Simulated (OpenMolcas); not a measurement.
An OpenMolcas run on Mn2+ and Mn2+ on neighbouring Zn sites of ZnO (host space group P63mc, cell from Materials Project scaled by 0.96; 4-coordinate sites, 1 bridging O, bridge angle 110.3°, metal-metal distance 3.11 Å, mean bond 1.90 Å), as a cluster of both ions and their first shells in 48 model-potential ions and 1294 fitted point charges, unrelaxed. The input up to the step in question (lines that open with * are notes):

```
&GATEWAY
Basis set
Mn.ANO-RCC-VDZP.
Mn1 0.77696 1.34574 0.00000 Angstrom
Mn2 -0.77696 -1.34574 0.00000 Angstrom
End of basis
Basis set
O.ANO-RCC-VDZP.
O3 0.77696 -0.44858 -0.60594 Angstrom
O4 -2.33089 -0.44858 -0.60594 Angstrom
O5 -0.77696 2.24290 -0.60594 Angstrom
O6 -0.77696 -1.34574 1.90065 Angstrom
O7 0.77696 1.34574 1.90065 Angstrom
O8 -0.77696 -3.14006 -0.60594 Angstrom
O9 2.33089 2.24290 -0.60594 Angstrom
End of basis
Basis set
Zn.EMB-AIMP.Lopez-Moraza.0s.0s.ECP.KZnF3.
PseudoCharge
X1 0.77696 -0.44858 -2.50659 Angstrom
X2 0.77696 -0.44858 2.50659 Angstrom
* (further model-potential ions left out here)
End of basis
Basis set
O.EMB-AIMP.Pascual.0s.0s.ECP.MgO.
PseudoCharge
X27 -2.33089 1.34574 1.90065 Angstrom
X28 2.33089 -1.34574 1.90065 Angstrom
* (further model-potential ions left out here)
End of basis
XField
1294 Angstrom 0
* (point charges left out here)
RICD
&SEWARD
* start.h5: active orbitals start as Mn1 3d, Mn2 3d, inactive ones as the lowest guess orbitals orthogonal to them
&RASSCF
FileOrb = start.h5
Spin = 11
NActEl = 10 0 0
Inactive = 53
RAS2 = 10
CIRoot = 1 1 1
Iter = 200 100
OrbListing = nothing
PrWf = 0.1
>> COPY $Project.JobIph JOBCAS2
* open.h5: natural orbitals of that run's lowest root; the 10 singly occupied ones are active
&RASSCF
FileOrb = open.h5
Spin = 11
NActEl = 10 0 0
Inactive = 53
RAS2 = 10
CIRoot = 1 1 1
Iter = 200 100
OrbListing = nothing
PrWf = 0.1
Thrs = 1.0e-9 1.0e-5 1.0e-5
>> COPY $Project.JobIph JOBCAS3
>> COPY JOBCAS3 $Project.JobIph
&CASPT2
IPEA = 0.0
Imaginary = 0.1
Frozen = 17
MaxIter = 60
PrWf = 0.3
Output = brief
Convergence = 1.0e-8
```

The trimmed output of the last CASPT2 step:

```
--- Start Module: caspt2 ---

                                              &CASPT2

 ###    WARNING: User changed nr of frozen orbitals.                         ###

   Wave function specifications:
      -----------------------------

      Number of closed shell electrons          72
      Number of electrons in active shells      10
      Max number of holes in RAS1 space          0
      Max number of electrons in RAS3 space      0
      Number of inactive orbitals               36
      Number of active orbitals                 10
      Number of secondary orbitals             103
      Spin quantum number                      5.0
      State symmetry                             1
      Number of CSFs                             1
      Number of CASSCF root(s) available         1
      CASPT2 state passed to geometry opt.       1
      This is a high spin open shell RHF reference function

   Orbital specifications:
      -----------------------

      Symmetry species                           1
                                                 a
      Frozen orbitals                           17
      Inactive orbitals                         36
      Active orbitals                           10
      Secondary orbitals                       103
      Deleted orbitals                           0
      Number of basis functions                166

   CASPT2 specifications:
      ----------------------

      Type of calculation                        SS-CASPT2
      Fock operator                              state-specific
      IPEA shift                                 0.00
      Real shift                                 0.00
      Imaginary shift                            0.10
      The input orbitals will be transformed to quasi-canonical

--------------------------------------------------------------------------------

CASPT2 computation for group   1

 Multi-State initialization phase begins for group   1
--------------------------------------------------------------------------------
 Compute H0 matrices for state    1
--------------------------------------------------------------------------------

  CASPT2 EQUATION SOLUTION
--------------------------------------------------------------------------------

  Total nr of CASPT2 parameters:
   Before reduction:    13507151
   After  reduction:    12671239

 Variance of |WF0>:      10.8039089965

 The contributions to the second order correlation energy in atomic units.
-----------------------------------------------------------------------------------------------------------------------------
  IT.      VJTU        VJTI        ATVX        AIVX        VJAI        BVAT        BJAT        BJAI        TOTAL       RNORM
-----------------------------------------------------------------------------------------------------------------------------
   1    -0.000000   -0.039625   -0.000000   -0.188559   -0.146786   -0.152040   -0.270827   -1.357549   -2.155387    0.038222
   2    -0.000000   -0.039068   -0.000000   -0.190482   -0.147010   -0.155708   -0.271712   -1.358517   -2.162497    0.013427
   3    -0.000000   -0.039099   -0.000000   -0.190964   -0.146917   -0.156410   -0.271690   -1.358091   -2.163172    0.005178
   4    -0.000000   -0.039042   -0.000000   -0.191075   -0.146873   -0.156013   -0.271471   -1.357943   -2.162418    0.001363
   5    -0.000000   -0.039025   -0.000000   -0.191058   -0.146881   -0.155963   -0.271441   -1.357977   -2.162344    0.000545
   6    -0.000000   -0.039026   -0.000000   -0.191094   -0.146890   -0.155951   -0.271465   -1.358000   -2.162425    0.000200
   7    -0.000000   -0.039028   -0.000000   -0.191106   -0.146890   -0.155949   -0.271471   -1.357997   -2.162441    0.000088
   8    -0.000000   -0.039026   -0.000000   -0.191106   -0.146888   -0.155947   -0.271467   -1.357993   -2.162426    0.000021
   9    -0.000000   -0.039026   -0.000000   -0.191105   -0.146888   -0.155947   -0.271466   -1.357993   -2.162424    0.000010
  10    -0.000000   -0.039026   -0.000000   -0.191106   -0.146888   -0.155946   -0.271466   -1.357994   -2.162426    0.000003
  11    -0.000000   -0.039026   -0.000000   -0.191106   -0.146888   -0.155946   -0.271466   -1.357994   -2.162426    0.000001
  12    -0.000000   -0.039026   -0.000000   -0.191106   -0.146888   -0.155946   -0.271466   -1.357994   -2.162426    0.000000
  13    -0.000000   -0.039026   -0.000000   -0.191106   -0.146888   -0.155946   -0.271466   -1.357994   -2.162426    0.000000
  14    -0.000000   -0.039026   -0.000000   -0.191106   -0.146888   -0.155946   -0.271466   -1.357994   -2.162426    0.000000
  15    -0.000000   -0.039026   -0.000000   -0.191106   -0.146888   -0.155946   -0.271466   -1.357994   -2.162426    0.000000
-----------------------------------------------------------------------------------------------------------------------------

  FINAL CASPT2 RESULT:

      Reference energy:       -2846.6960530726
      E2 (Non-variational):      -2.1624256810
      Shift correction:          -0.0020802684
      E2 (Variational):          -2.1645059495
      Total energy:           -2848.8605590221
      Residual norm:              0.0000000047
      Reference weight:           0.63951

      Contributions to the CASPT2 correlation energy
      Active & Virtual Only:         -0.1559462780
      One Inactive Excited:          -0.4625721554
      Two Inactive Excited:          -1.5439072476

  Total CASPT2 energies:
::    CASPT2 Root  1     Total energy:  -2848.86055902

--- Stop Module: caspt2 /rc=_RC_ALL_IS_WELL_ ---
```
